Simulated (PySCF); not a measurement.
PySCF job for C₂H₆O₂Si₂, SMILES [SiH2]1OC=CO[SiH2]1, CAM-B3LYP/def2-TZVP. Geometry optimised at B3LYP-D3(BJ)/def2-SVP. This is a generated structure with no PubChem entry under its InChIKey; it may be hypothetical.

```python
import numpy as np
from pyscf import gto, scf, dft, lo
from pyscf.data import radii
from pyscf.prop.polarizability import rks as pol

mol = gto.M(
    atom='''
    C     0.66053999    0.12378149    1.66584903
    C    -0.66054016   -0.12378149    1.66584898
    O    -1.48108825   -0.27748624    0.58420941
    Si   -1.15677974    0.18229903   -1.01272505
    Si    1.15677985   -0.18229903   -1.01272493
    O     1.48108819    0.27748624    0.58420956
    H     1.18073524    0.23494674    2.62029176
    H    -1.18073550   -0.23494674    2.62029164
    H    -2.01645049   -0.65988692   -1.88489166
    H    -1.50334423    1.61915681   -1.22602027
    H     1.50334435   -1.61915681   -1.22602013
    H     2.01645067    0.65988691   -1.88489147
    ''',
    basis='def2-TZVP',
    charge=0,
    spin=0,
    symmetry=True,
    max_memory=1600,
    verbose=4,
)
mf = dft.RKS(mol, xc='cam-b3lyp').density_fit(auxbasis='def2-universal-jkfit')
mf.grids.level = 3
mf.conv_tol = 1e-10
mf.max_cycle = 100
mf.kernel()
mf.analyze()

dm = mf.make_rdm1()
dma, dmb = (dm[0], dm[1]) if dm.ndim == 3 else (dm / 2, dm / 2)
S, Zs, sl = mol.intor('int1e_ovlp'), mol.atom_charges(), mol.aoslice_by_atom()[:, 2:]
def atom_sum(d, blocks=sl):
    return np.array([d[p0:p1].sum() for p0, p1 in blocks])
pop = {'Mulliken': (atom_sum(np.diag(dma @ S)), atom_sum(np.diag(dmb @ S)))}
for name, c in (('lowdin', lo.orth_ao(mol, 'lowdin', pre_orth_ao=None)), ('meta_lowdin', lo.orth_ao(mol, 'meta_lowdin'))):
    c = S @ c
    pop[name] = (atom_sum(np.diag(c.T @ dma @ c)), atom_sum(np.diag(c.T @ dmb @ c)))
orbo = mf.mo_coeff[:, mf.mo_occ > 0]
c = S @ lo.vec_lowdin(lo.iao.iao(mol, orbo), S)
ref = lo.iao.reference_mol(mol).aoslice_by_atom()[:, 2:]
pop['IAO'] = (atom_sum(np.diag(c.T @ dma @ c), ref), atom_sum(np.diag(c.T @ dmb @ c), ref))
for name, (a, b) in pop.items():
    print(name, 'charges', (Zs - a - b).round(4), 'spin', (a - b).round(4))
PS, RS = (dma + dmb) @ S, (dma - dmb) @ S
mayer = np.array([[(PS[a:b, c:d] * PS[c:d, a:b].T + RS[a:b, c:d] * RS[c:d, a:b].T).sum() for c, d in sl] for a, b in sl])
c = S @ lo.orth_ao(mol, 'lowdin', pre_orth_ao=None)
wa, wb = c.T @ dma @ c, c.T @ dmb @ c
wiberg = np.array([[2 * (wa[a:b, e:f]**2 + wb[a:b, e:f]**2).sum() for e, f in sl] for a, b in sl])
for i in range(mol.natm):
    for j in range(i):
        if max(mayer[i, j], wiberg[i, j]) > 0.1:
            print(f'bond order {mol.atom_symbol(j)}{j + 1}-{mol.atom_symbol(i)}{i + 1}: Mayer {mayer[i, j]:.3f}, Wiberg (Lowdin) {wiberg[i, j]:.3f}')
# multipoles about the centre of nuclear charge
Zn = np.array([gto.charge(mol.atom_pure_symbol(i)) for i in range(mol.natm)])
O = Zn @ mol.atom_coords() / Zn.sum()
R = mol.atom_coords() - O
with mol.with_common_orig(O):
    r, rr = mol.intor('int1e_r'), mol.intor('int1e_rr').reshape(3, 3, mol.nao, mol.nao)
dip = (Zs @ R - np.einsum('xij,ij->x', r, dma + dmb)) * 2.541746473
q2 = np.einsum('a,ax,ay->xy', Zs, R, R) - np.einsum('xyij,ij->xy', rr, dma + dmb)
quad = (1.5 * q2 - 0.5 * np.trace(q2) * np.eye(3)) * 1.3450342
print('dipole / D', dip.round(4), 'traceless quadrupole (Buckingham) / D A', quad.round(4))
# charges fitted to the electrostatic potential on shells of 1.4 to 2.0 van der Waals radii
rv = radii.VDW[Zn]
leb = dft.LebedevGrid.MakeAngularGrid(50)[:, :3]
pts = np.vstack([p for s in (1.4, 1.6, 1.8, 2.0) for i in range(mol.natm) for p in [mol.atom_coord(i) + s * rv[i] * leb]
                 for p in [p[(np.linalg.norm(p[:, None] - mol.atom_coords(), axis=2) >= s * rv - 1e-6).all(1)]]])
A = 1 / np.linalg.norm(pts[:, None] - mol.atom_coords(), axis=2)
V = A @ Zs - np.hstack([np.einsum('gij,ij->g', mol.intor('int1e_grids', grids=p), dma + dmb) for p in np.array_split(pts, 40)])
n = mol.natm
esp = np.linalg.solve(np.block([[A.T @ A, np.ones((n, 1))], [np.ones((1, n)), np.zeros((1, 1))]]), np.r_[A.T @ V, mol.charge])[:n]
print('ESP charges', esp.round(4))
p = pol.Polarizability(mf)
p.max_cycle_cphf = 60
try:
    alpha = p.polarizability()
except RuntimeError as err:
    print('polarisability failed:', err)
```

Output:

```
PySCF version 2.14.0

[INPUT] verbose = 4
[INPUT] num. atoms = 12
[INPUT] num. electrons = 62
[INPUT] charge = 0
[INPUT] spin (= nelec alpha-beta = 2S) = 0
[INPUT] symmetry True subgroup None
[INPUT] Mole.unit = angstrom
[INPUT] Symbol           X                Y                Z      unit          X                Y                Z       unit  Magmom
[INPUT]  1 C      0.660539990000   0.123781490000   1.665849030000 AA    1.248239675423   0.233913115391   3.147998431572 Bohr   0.0
[INPUT]  2 C     -0.660540160000  -0.123781490000   1.665848980000 AA   -1.248239996676  -0.233913115391   3.147998337086 Bohr   0.0
[INPUT]  3 O     -1.481088250000  -0.277486240000   0.584209410000 AA   -2.798851158811  -0.524372996935   1.103995784294 Bohr   0.0
[INPUT]  4 Si    -1.156779740000   0.182299030000  -1.012725050000 AA   -2.185996895046   0.344495239474  -1.913772983986 Bohr   0.0
[INPUT]  5 Si     1.156779850000  -0.182299030000  -1.012724930000 AA    2.185997102915  -0.344495239474  -1.913772757219 Bohr   0.0
[INPUT]  6 O      1.481088190000   0.277486240000   0.584209560000 AA    2.798851045428   0.524372996935   1.103996067753 Bohr   0.0
[INPUT]  7 H      1.180735240000   0.234946740000   2.620291760000 AA    2.231266229223   0.443984992459   4.951633792855 Bohr   0.0
[INPUT]  8 H     -1.180735500000  -0.234946740000   2.620291640000 AA   -2.231266720551  -0.443984992459   4.951633566087 Bohr   0.0
[INPUT]  9 H     -2.016450490000  -0.659886920000  -1.884891660000 AA   -3.810539169845  -1.247005551983  -3.561929011877 Bohr   0.0
[INPUT] 10 H     -1.503344230000   1.619156810000  -1.226020270000 AA   -2.840908865645   3.059762923624  -2.316842533465 Bohr   0.0
[INPUT] 11 H      1.503344350000  -1.619156810000  -1.226020130000 AA    2.840909092412  -3.059762923624  -2.316842268904 Bohr   0.0
[INPUT] 12 H      2.016450670000   0.659886910000  -1.884891470000 AA    3.810539509996   1.247005533086  -3.561928652829 Bohr   0.0

nuclear repulsion = 367.268069661881
point group symmetry = C2
symmetry origin: [ 2.43835625e-09 -3.04794541e-10 -9.14383666e-10]
symmetry axis x: [ 1.00000000e+00  1.60977824e-09 -2.74620226e-08]
symmetry axis y: [ 1.60977825e-09 -1.00000000e+00  1.15945502e-10]
symmetry axis z: [2.74620226e-08 1.15945597e-10 1.00000000e+00]
num. orbitals of irrep A = 117
num. orbitals of irrep B = 117
number of shells = 94
number of NR pGTOs = 358
number of NR cGTOs = 234
basis = def2-TZVP
ecp = {}


[settings echo left out]
init E= -809.997521018098
HOMO (B) = -0.251153679794022  LUMO (A) = -0.0558450297480988  gap/eV = 5.31462
cycle= 1 E= -809.176927089145  delta_E= 0.821  |g|= 0.902  |ddm|=  2.7
HOMO (B) = -0.202769522116981  LUMO (A) = 0.00618449951409161  gap/eV = 5.68593
cycle= 2 E= -809.027864540034  delta_E= 0.149  |g|= 1.31  |ddm|= 1.26
HOMO (B) = -0.278768966827293  LUMO (A) = 0.00115878460494656  gap/eV = 7.61722
cycle= 3 E= -809.321036566061  delta_E= -0.293  |g|= 0.0667  |ddm|= 0.849
HOMO (B) = -0.28020556180963  LUMO (A) = 0.0081888957206786  gap/eV = 7.84761
cycle= 4 E= -809.321900729093  delta_E= -0.000864  |g|= 0.0208  |ddm|= 0.0636
HOMO (B) = -0.278904800404995  LUMO (A) = 0.00643412396925669  gap/eV = 7.76447
cycle= 5 E= -809.321989338455  delta_E= -8.86e-05  |g|= 0.00488  |ddm|= 0.0215
HOMO (B) = -0.279552187642452  LUMO (A) = 0.00673341146138995  gap/eV = 7.79023
cycle= 6 E= -809.321995201861  delta_E= -5.86e-06  |g|= 0.00108  |ddm|= 0.0049
HOMO (B) = -0.279324759108775  LUMO (A) = 0.00675925303898595  gap/eV = 7.78474
cycle= 7 E= -809.321995557877  delta_E= -3.56e-07  |g|= 0.000356  |ddm|= 0.00121
HOMO (B) = -0.279393713061026  LUMO (A) = 0.00672895947187868  gap/eV = 7.78579
cycle= 8 E= -809.321995596066  delta_E= -3.82e-08  |g|= 5.75e-05  |ddm|= 0.000465
HOMO (B) = -0.279384079425483  LUMO (A) = 0.00673463211383307  gap/eV = 7.78569
cycle= 9 E= -809.321995598223  delta_E= -2.16e-09  |g|= 1.33e-05  |ddm|= 0.000113
HOMO (B) = -0.279386186520121  LUMO (A) = 0.00673413785133192  gap/eV = 7.78573
cycle= 10 E= -809.321995598358  delta_E= -1.35e-10  |g|= 2.7e-06  |ddm|= 3.03e-05
HOMO (B) = -0.279386593387187  LUMO (A) = 0.00673418143649229  gap/eV = 7.78574
cycle= 11 E= -809.321995598369  delta_E= -1.14e-11  |g|= 1.28e-06  |ddm|= 7.56e-06
HOMO (B) = -0.279386512920482  LUMO (A) = 0.00673416887410383  gap/eV = 7.78574
Extra cycle  E= -809.321995598369  delta_E= 4.55e-13  |g|= 1.55e-06  |ddm|= 1.83e-06
converged SCF energy = -809.321995598369
**** SCF Summaries ****
Total Energy =                        -809.321995598368744
Nuclear Repulsion Energy =             367.268069661880759
One-electron Energy =                -1847.092374661575604
Two-electron Energy =                  670.502309401325988
Two-electron Coulomb Energy =          742.638394469798868
DFT Exchange-Correlation Energy =      -72.136085068472880
HOMO-LUMO gap [eV] =                     7.785740320618055
Wave-function symmetry = A
occupancy for each irrep:      A    B
                              16   15
**** MO energy ****
[...]
pop of  2 O 3pz           0.00358
pop of  2 O 4px           0.00031
pop of  2 O 4py           0.00063
pop of  2 O 4pz           0.00094
pop of  2 O 3dxy          0.00188
pop of  2 O 3dyz          0.00111
pop of  2 O 3dz^2         0.00152
pop of  2 O 3dxz          0.00303
pop of  2 O 3dx2-y2       0.00191
pop of  2 O 4dxy          0.00016
pop of  2 O 4dyz          0.00022
pop of  2 O 4dz^2         0.00029
pop of  2 O 4dxz          0.00026
pop of  2 O 4dx2-y2       0.00017
pop of  2 O 4f-3          0.00002
pop of  2 O 4f-2          0.00005
pop of  2 O 4f-1          0.00028
pop of  2 O 4f+0          0.00033
pop of  2 O 4f+1          0.00036
pop of  2 O 4f+2          0.00010
pop of  2 O 4f+3          0.00002
pop of  3 Si 1s           1.99999
pop of  3 Si 2s           1.99964
pop of  3 Si 3s           1.05721
pop of  3 Si 4s           0.00410
pop of  3 Si 5s           0.00034
pop of  3 Si 2px          1.99984
pop of  3 Si 2py          1.99984
pop of  3 Si 2pz          1.99983
pop of  3 Si 3px          0.87757
pop of  3 Si 3py          0.82867
pop of  3 Si 3pz          0.50375
pop of  3 Si 4px          0.01059
pop of  3 Si 4py          0.00960
pop of  3 Si 4pz          0.00882
pop of  3 Si 5px          0.00039
pop of  3 Si 5py          0.00074
pop of  3 Si 5pz          0.00158
pop of  3 Si 6px          0.00004
pop of  3 Si 6py          0.00008
pop of  3 Si 6pz          0.00014
pop of  3 Si 3dxy         0.00318
pop of  3 Si 3dyz         0.01357
pop of  3 Si 3dz^2        0.01147
pop of  3 Si 3dxz         0.01062
pop of  3 Si 3dx2-y2      0.01401
pop of  3 Si 4dxy         0.00188
pop of  3 Si 4dyz         0.00141
pop of  3 Si 4dz^2        0.00229
pop of  3 Si 4dxz         0.00212
pop of  3 Si 4dx2-y2      0.00165
pop of  3 Si 4f-3         0.00065
pop of  3 Si 4f-2         0.00023
pop of  3 Si 4f-1         0.00046
pop of  3 Si 4f+0         0.00076
pop of  3 Si 4f+1         0.00067
pop of  3 Si 4f+2         0.00050
pop of  3 Si 4f+3         0.00087
pop of  4 Si 1s           1.99999
pop of  4 Si 2s           1.99964
pop of  4 Si 3s           1.05721
pop of  4 Si 4s           0.00410
pop of  4 Si 5s           0.00034
pop of  4 Si 2px          1.99984
pop of  4 Si 2py          1.99984
pop of  4 Si 2pz          1.99983
pop of  4 Si 3px          0.87757
pop of  4 Si 3py          0.82867
pop of  4 Si 3pz          0.50375
pop of  4 Si 4px          0.01059
pop of  4 Si 4py          0.00960
pop of  4 Si 4pz          0.00882
pop of  4 Si 5px          0.00039
pop of  4 Si 5py          0.00074
pop of  4 Si 5pz          0.00158
pop of  4 Si 6px          0.00004
pop of  4 Si 6py          0.00008
pop of  4 Si 6pz          0.00014
pop of  4 Si 3dxy         0.00318
pop of  4 Si 3dyz         0.01357
pop of  4 Si 3dz^2        0.01147
pop of  4 Si 3dxz         0.01062
pop of  4 Si 3dx2-y2      0.01401
pop of  4 Si 4dxy         0.00188
pop of  4 Si 4dyz         0.00141
pop of  4 Si 4dz^2        0.00229
pop of  4 Si 4dxz         0.00212
pop of  4 Si 4dx2-y2      0.00165
pop of  4 Si 4f-3         0.00065
pop of  4 Si 4f-2         0.00023
pop of  4 Si 4f-1         0.00046
pop of  4 Si 4f+0         0.00076
pop of  4 Si 4f+1         0.00067
pop of  4 Si 4f+2         0.00050
pop of  4 Si 4f+3         0.00087
pop of  5 O 1s            1.99995
pop of  5 O 2s            1.58848
pop of  5 O 3s            0.00287
pop of  5 O 4s            0.00073
pop of  5 O 5s            0.00007
pop of  5 O 2px           1.72347
pop of  5 O 2py           1.80343
pop of  5 O 2pz           1.43148
pop of  5 O 3px           0.00634
pop of  5 O 3py           0.00510
pop of  5 O 3pz           0.00358
pop of  5 O 4px           0.00031
pop of  5 O 4py           0.00063
pop of  5 O 4pz           0.00094
pop of  5 O 3dxy          0.00188
pop of  5 O 3dyz          0.00111
pop of  5 O 3dz^2         0.00152
pop of  5 O 3dxz          0.00303
pop of  5 O 3dx2-y2       0.00191
pop of  5 O 4dxy          0.00016
pop of  5 O 4dyz          0.00022
pop of  5 O 4dz^2         0.00029
pop of  5 O 4dxz          0.00026
pop of  5 O 4dx2-y2       0.00017
pop of  5 O 4f-3          0.00002
pop of  5 O 4f-2          0.00005
pop of  5 O 4f-1          0.00028
pop of  5 O 4f+0          0.00033
pop of  5 O 4f+1          0.00036
pop of  5 O 4f+2          0.00010
pop of  5 O 4f+3          0.00002
pop of  6 H 1s            0.86029
pop of  6 H 2s            0.00558
pop of  6 H 3s            0.00290
pop of  6 H 2px           0.00047
pop of  6 H 2py           0.00029
pop of  6 H 2pz           0.00071
pop of  7 H 1s            0.86029
pop of  7 H 2s            0.00558
pop of  7 H 3s            0.00290
pop of  7 H 2px           0.00047
pop of  7 H 2py           0.00029
pop of  7 H 2pz           0.00071
pop of  8 H 1s            1.08390
pop of  8 H 2s            0.00318
pop of  8 H 3s            0.00064
pop of  8 H 2px           0.00165
pop of  8 H 2py           0.00154
pop of  8 H 2pz           0.00134
pop of  9 H 1s            1.09767
pop of  9 H 2s            0.00326
pop of  9 H 3s            0.00104
pop of  9 H 2px           0.00036
pop of  9 H 2py           0.00412
pop of  9 H 2pz           0.00020
pop of  10 H 1s           1.09767
pop of  10 H 2s           0.00326
pop of  10 H 3s           0.00104
pop of  10 H 2px          0.00036
pop of  10 H 2py          0.00412
pop of  10 H 2pz          0.00020
pop of  11 H 1s           1.08390
pop of  11 H 2s           0.00318
pop of  11 H 3s           0.00064
pop of  11 H 2px          0.00165
pop of  11 H 2py          0.00154
pop of  11 H 2pz          0.00134
 [note: PySCF takes these on meta-Lowdin orbitals]
 ** Mulliken atomic charges  **
charge of    0C =      0.01736
charge of    1C =      0.01736
charge of    2O =     -0.57911
charge of    3Si =      0.63090
charge of    4Si =      0.63090
charge of    5O =     -0.57911
charge of    6H =      0.12976
charge of    7H =      0.12976
charge of    8H =     -0.09225
charge of    9H =     -0.10666
charge of   10H =     -0.10666
charge of   11H =     -0.09225
Dipole moment(X, Y, Z, Debye):  0.00000,  0.00000, -0.75667
Mulliken charges [-0.0101 -0.0101 -0.3477  0.3135  0.3135 -0.3477  0.1254  0.1254 -0.038
 -0.0431 -0.0431 -0.038 ] spin [0. 0. 0. 0. 0. 0. 0. 0. 0. 0. 0. 0.]
lowdin charges [-0.322  -0.322   0.1088  0.1483  0.1483  0.1088  0.1403  0.1403 -0.0366
 -0.0387 -0.0387 -0.0366] spin [0. 0. 0. 0. 0. 0. 0. 0. 0. 0. 0. 0.]
meta_lowdin charges [ 0.0174  0.0174 -0.5791  0.6309  0.6309 -0.5791  0.1298  0.1298 -0.0923
 -0.1067 -0.1067 -0.0923] spin [0. 0. 0. 0. 0. 0. 0. 0. 0. 0. 0. 0.]
IAO charges [-0.0135 -0.0135 -0.6114  0.7315  0.7315 -0.6114  0.1595  0.1595 -0.1255
 -0.1407 -0.1407 -0.1255] spin [0. 0. 0. 0. 0. 0. 0. 0. 0. 0. 0. 0.]
bond order C1-C2: Mayer 1.796, Wiberg (Lowdin) 2.065
bond order C1-O3: Mayer 0.024, Wiberg (Lowdin) 0.178
bond order C2-O3: Mayer 1.042, Wiberg (Lowdin) 1.603
bond order C2-Si4: Mayer 0.034, Wiberg (Lowdin) 0.187
bond order O3-Si4: Mayer 1.055, Wiberg (Lowdin) 1.440
bond order C1-Si5: Mayer 0.034, Wiberg (Lowdin) 0.187
bond order Si4-Si5: Mayer 0.937, Wiberg (Lowdin) 1.060
bond order C1-O6: Mayer 1.042, Wiberg (Lowdin) 1.603
bond order C2-O6: Mayer 0.024, Wiberg (Lowdin) 0.178
bond order Si5-O6: Mayer 1.055, Wiberg (Lowdin) 1.440
bond order C1-H7: Mayer 0.972, Wiberg (Lowdin) 0.852
bond order C2-H7: Mayer -0.014, Wiberg (Lowdin) 0.120
bond order C1-H8: Mayer -0.014, Wiberg (Lowdin) 0.120
bond order C2-H8: Mayer 0.972, Wiberg (Lowdin) 0.852
bond order Si4-H9: Mayer 0.945, Wiberg (Lowdin) 0.948
bond order Si4-H10: Mayer 0.934, Wiberg (Lowdin) 0.941
bond order Si5-H11: Mayer 0.934, Wiberg (Lowdin) 0.941
bond order Si5-H12: Mayer 0.945, Wiberg (Lowdin) 0.948
dipole / D [ 0.      0.     -0.7567] traceless quadrupole (Buckingham) / D A [[-4.6303 -1.1885 -0.    ]
 [-1.1885 -3.2602 -0.    ]
 [-0.     -0.      7.8905]]
ESP charges [-0.1226 -0.1226 -0.2274  0.3303  0.3303 -0.2274  0.1485  0.1485 -0.0692
 -0.0596 -0.0596 -0.0692]
Isotropic polarizability 78.055960198
Polarizability anisotropy 22.1850033222
```

The calculation finished and met its thresholds.
